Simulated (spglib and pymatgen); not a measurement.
**YZnGe: a form to analyse**

An unreduced description of a crystal follows.

```yaml
crystal:
  lattice:
    - [0.00000, 0.00000, -15.90868]
    - [4.18565, 0.00000, 15.90868]
    - [6.27847, -3.62488, 15.90868]
  atoms:
    - { symbol: Ge, position: [0.25635, 0.01030, 0.68088] }
    - { symbol: Ge, position: [0.98607, 0.01030, 0.68088] }
    - { symbol: Ge, position: [0.08968, 0.01030, 0.01421] }
    - { symbol: Ge, position: [0.81940, 0.01030, 0.01421] }
    - { symbol: Y, position: [0.28788, 0.01030, 0.34755] }
    - { symbol: Y, position: [0.53788, 0.01030, 0.34755] }
    - { symbol: Y, position: [0.03788, 0.01030, 0.34755] }
    - { symbol: Y, position: [0.78788, 0.01030, 0.34755] }
    - { symbol: Zn, position: [0.34991, 0.01030, 0.01421] }
    - { symbol: Zn, position: [0.51658, 0.01030, 0.68088] }
    - { symbol: Zn, position: [0.72584, 0.01030, 0.68088] }
    - { symbol: Zn, position: [0.55917, 0.01030, 0.01421] }
```

Q: What is the symmetry of this crystal? Give space group, standard cell and sites.

A: Hexagonal, point group 6/mmm, Pearson symbol hP12; the primitive cell holds 12 atoms. Sites, in one of the equivalent choices of origin:

Space group P6₃/mmc (No. 194); a = 4.186 Å, b = 4.186 Å, c = 15.909 Å, α = 90.00°, β = 90.00°, γ = 120.00°

| atom | site | symmetry | x | y | z |
|---|---|---|---|---|---|
| Y | 2b | -6m2 | 0.0000 | 0.0000 | 0.2500 |
| Y | 2a | -3m. | 0.0000 | 0.0000 | 0.0000 |
| Zn | 4f | 3m. | 0.3333 | 0.6667 | 0.1454 |
| Ge | 4f | 3m. | 0.6667 | 0.3333 | 0.1149 |

Structure: Materials Project mp-13160, relaxed with DFT. Worked out with spglib and pymatgen to 0.01 Å.
